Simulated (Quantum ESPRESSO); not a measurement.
Quick settings and what they miss: YB₆ (P1, 7 atoms in the cell)

Self-consistent single point.

```yaml
crystal:
  lattice:
    - [4.08977, 0.00000, 0.00000]
    - [0.00000, 4.08977, 0.00000]
    - [0.00000, 0.00000, 4.08977]
  atoms:
    - { symbol: Y, position: [0.99498, 0.99795, 0.99868] }
    - { symbol: B, position: [0.80566, 0.50531, 0.48580] }
    - { symbol: B, position: [0.19867, 0.49559, 0.50592] }
    - { symbol: B, position: [0.49214, 0.79514, 0.50203] }
    - { symbol: B, position: [0.50306, 0.19374, 0.49934] }
    - { symbol: B, position: [0.49808, 0.50148, 0.80214] }
    - { symbol: B, position: [0.50741, 0.51077, 0.20609] }
```

Method of the run: PBEsol, GBRV 1.5 ultrasoft (PBESOL) pseudopotentials (plane waves; Quantum ESPRESSO).

Base settings: ecutwfc = 40 Ry; ecutrho = 320 Ry; occupations = smearing; smearing = marzari-vanderbilt; degauss = 0.0099958 Ry; potentials = {Y: y_pbesol_v1.4.uspp.F.UPF, B: b_pbesol_v1.4.uspp.F.UPF}; K_POINTS = automatic 7 7 7 0 0 0; conv_thr = 1e-10 Ry.

Tight run (finer mesh or higher cutoff; not a proven limit): ecutwfc: 40 Ry → 56 Ry; ecutrho: 320 Ry → 448 Ry; conv_thr: 1e-10 Ry → 7.3e-11 Ry; K_POINTS: automatic 7 7 7 0 0 0 → automatic 10 10 10 0 0 0. It gave Fermi level (on the code's own zero) 11.55 eV; pressure -1.38 GPa; largest force (vector length) 1.722 eV/Å.

Quick runs, as changes from the base:
- A: the base itself
- B: ecutwfc: 40 Ry → 32 Ry; ecutrho: 320 Ry → 256 Ry; degauss: 0.0099958 Ry → 0.0147 Ry; conv_thr: 1e-10 Ry → 7.3e-05 Ry; K_POINTS: automatic 7 7 7 0 0 0 → automatic 6 6 6 1 1 1
- C: ecutwfc: 40 Ry → 20 Ry; ecutrho: 320 Ry → 160 Ry; K_POINTS: automatic 7 7 7 0 0 0 → automatic 4 4 4 1 1 1
- D: ecutwfc: 40 Ry → 24 Ry; ecutrho: 320 Ry → 192 Ry; pseudopotentials: {Y: y_pbesol_v1.4.uspp.F.UPF, B: b_pbesol_v1.4.uspp.F.UPF} → {Y: y_lda_v1.4.uspp.F.UPF, B: b_lda_v1.4.uspp.F.UPF}; K_POINTS: automatic 7 7 7 0 0 0 → automatic 3 3 3 0 0 0 [LDA (PZ)]
- E: ecutwfc: 40 Ry → 28 Ry; ecutrho: 320 Ry → 224 Ry; K_POINTS: automatic 7 7 7 0 0 0 → automatic 8 8 8 0 0 0
- F: ecutwfc: 40 Ry → 24 Ry; ecutrho: 320 Ry → 192 Ry; pseudopotentials: {Y: y_pbesol_v1.4.uspp.F.UPF, B: b_pbesol_v1.4.uspp.F.UPF} → {Y: y_lda_v1.4.uspp.F.UPF, B: b_lda_v1.4.uspp.F.UPF}; K_POINTS: automatic 7 7 7 0 0 0 → automatic 6 6 6 1 1 1 [LDA (PZ)]

Energies are extrapolated to zero smearing width, which holds to low order in the width alone (under cold and Methfessel-Paxton smearing the free energy itself is taken).

Dashes: pressure of B, not trusted under this conv_thr with d or f elements; time of B, C, D, F, under 30 s; energy of D, F, another energy zero.

† marks runs with another functional, U, potentials or spin treatment: their distance from the tight run is not a convergence error alone.

The count of work is k-points × plane waves × bands × iterations; it is no time. Core times come from one kind of shared machine and are given to one figure; runs under 30 s give none.

The starting cell comes from a database of computed structures (which also holds hypothetical and non-ambient phases and stackings), without a prior relaxation at this level. Its atoms were displaced at random from the sites of space group no. 221. In the base run, forces exceed 1 eV/Å.

```tsv
run	energy less tight (meV/atom)	pressure less tight (GPa)	largest miss in a force vector (eV/Å)	count of work / tight	core time / tight (rough)
A	4.8	0.21	0.029	0.21	0.2
B	6.4	–	0.045	0.050	–
C	237.3	-10.83	0.281	0.015	–
D†	–	-9.98	0.648	0.0093	–
E	32.2	-2.66	0.050	0.19	0.2
F†	–	-10.81	0.223	0.066	–
```

Among the runs at the tight run's level, the energy misses run from 4.8 to 237.3 meV/atom.
